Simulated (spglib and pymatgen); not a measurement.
**IrF4 in Fdd2**

Space group Fdd2 (No. 43); a = 9.229 Å, b = 9.736 Å, c = 5.662 Å, α = β = γ = 90.00°

```csv
atom,site,symmetry,x,y,z
Ir,8a,..2,0.0000,0.0000,0.2561
F,16b,1,0.1253,0.1697,0.7277
F,16b,1,0.1244,0.1689,0.2496
```

Do the factor-group analysis of the Γ-point phonons.

Point group mm2, 10 atoms in the primitive cell, 30 modes. Γ = 7A1 + 7A2 + 8B1 + 8B2. Acoustic: A1 + B1 + B2. IR active: 6A1 + 7B1 + 7B2. Raman active: 6A1 + 7A2 + 7B1 + 7B2. Silent: none. (Labels as in phonopy's character tables, standard setting.)

Coordinates from mp-13841 of the Materials Project (computed, not measured). Worked out with spglib and pymatgen to 0.01 Å.
